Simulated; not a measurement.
Subject: the energy of the reaction as written. Reaction: cell B + cell C → cell A. Negative: the products are lower in energy.

Cell A: a slab of composition Mo5S8 built on MoS2 (R3m) (0001), with 6 atoms on that crystal's sites, 13 atoms, oblique cell of 6.31 × 3.15 Å (17.2 Å²), symmetry P2/m within 0.02 Å, 9.9 Å thick under 15 Å of vacuum, in-plane vectors held at the crystal's; planes from bottom to top: S2 | Mo2 | S2 | Mo | S2 | Mo2 | S2; the host is a cell from a database of computed structures that this text hasn't matched to a measured one; partly filled levels (a metallic host or states in the gap) with PBE; spin state with PBE: run without spin, k-point mesh 6×11×1.
```
CELL_PARAMETERS angstrom
      6.30638     0.00000     0.00000
     -1.57660     2.73074     0.00000
      0.00000     0.00000    24.68821
ATOMIC_POSITIONS crystal
  Mo 0.16794 0.66809 0.36268
  S  0.33408 0.33424 0.30009
  S  0.31385 0.31433 0.43043
  Mo 0.34781 0.34751 0.63331
  S  0.17834 0.67806 0.69680
  S  0.15362 0.65331 0.56865
  Mo 0.65219 0.65249 0.36669
  S  0.82166 0.32194 0.30320
  S  0.84638 0.34669 0.43135
  Mo 0.83206 0.33191 0.63732
  S  0.66592 0.66576 0.69991
  S  0.68615 0.68567 0.56957
  Mo 0.00000 0.00000 0.50000
```

Cell B: a stack of composition Mo3S4 on the in-plane vectors of MoS2 (R3m) (0001), but not a cut of that crystal, 7 atoms, hexagonal cell of 3.15 Å (8.6 Å²), symmetry P-3m1 within 0.02 Å, 10.1 Å thick under 15 Å of vacuum, so it may be strained; planes from bottom to top: S | Mo | S | Mo | S | Mo | S; a model cell; partly filled levels (a metallic host or states in the gap) with PBE; spin state with PBE: run without spin, k-point mesh 11×11×1.
```
CELL_PARAMETERS angstrom
      3.15319     0.00000     0.00000
     -1.57660     2.73074     0.00000
      0.00000     0.00000    24.68821
ATOMIC_POSITIONS crystal
  Mo 0.33333 0.66667 0.35735
  S  0.66667 0.33333 0.29560
  S  0.66667 0.33333 0.43015
  Mo 0.66667 0.33333 0.64265
  S  0.33333 0.66667 0.70440
  S  0.33333 0.66667 0.56985
  Mo 0.00000 0.00000 0.50000
```

Cell C: a slab of composition Mo2S4 built on MoS2 (R3m) (0001), with 5 atoms on that crystal's sites, 6 atoms, hexagonal cell of 3.15 Å (8.6 Å²), symmetry P-3m1 within 0.02 Å, 9.2 Å thick under 15 Å of vacuum, in-plane vectors held at the crystal's; planes from bottom to top: (S | Mo | S) × 2, in two parts with no bond between them, 2.9 Å apart at the widest; the host is a cell from a database of computed structures that this text hasn't matched to a measured one; spin state with PBE: run without spin, k-point mesh 11×11×1.
```yaml
crystal:
  lattice:
    - [3.15319, 0.00000, 0.00000]
    - [-1.57660, 2.73074, 0.00000]
    - [0.00000, 0.00000, 24.68821]
  atoms:
    - { symbol: Mo, position: [0.33333, 0.66667, 0.37732] }
    - { symbol: S, position: [0.66667, 0.33333, 0.31385] }
    - { symbol: S, position: [0.66667, 0.33333, 0.44073] }
    - { symbol: Mo, position: [0.66667, 0.33333, 0.62268] }
    - { symbol: S, position: [0.33333, 0.66667, 0.68615] }
    - { symbol: S, position: [0.33333, 0.66667, 0.55927] }
```

Plane-wave PAW calculations with the program, its PAW set soft_1, cutoff 420 eV, 500 eV for r2SCAN. The structures are at rest with PBE+D3(BJ), within the held lattices; other levels are single points on them. HSE06 runs on coarser k-point meshes, mended by the PBE difference between the two meshes. Some cells are metallic or hold partly filled levels, where a hybrid on a coarse mesh is less sure. Neutral cells; Fermi-Dirac smearing of at most 0.05 eV in the solids, energies taken to zero width. The lattices are those relaxed with PBE+D3(BJ) or held as stated, so at other levels the solids can be strained, which adds to the spread. A dispersion term (D3(BJ), or D4 for r2SCAN) was computed beside these levels and is taken off wherever the name lacks it. Nuclei at rest; no vibrational terms. The structures are the rest points that the relaxations reached, not proven lowest. The d electrons get no Hubbard U. Values are for these cell sizes. The cells' k-point meshes differ in density, so the last digit is unsettled. Cell B has symmetry P-3m1 within 0.02 Å and got no random move, so less symmetric positions, which may lie lower, weren't tried. Cell C has symmetry P-3m1 within 0.02 Å and got no random move, so less symmetric positions, which may lie lower, weren't tried.

Levels: PBE, PBE+D3(BJ), r2SCAN, r2SCAN+D4, HSE06, HSE06+D3(BJ).

Question: Is the change downhill or uphill at each level?

Answer: uphill: PBE (0.88), PBE+D3(BJ) (1.00), r2SCAN (0.84), r2SCAN+D4 (0.86), HSE06 (0.77), HSE06+D3(BJ) (0.91) (values in eV; within 0.10 eV of zero counts as too close to call). The levels shown span 0.23 eV, from HSE06 (0.77) to PBE+D3(BJ) (1.00).
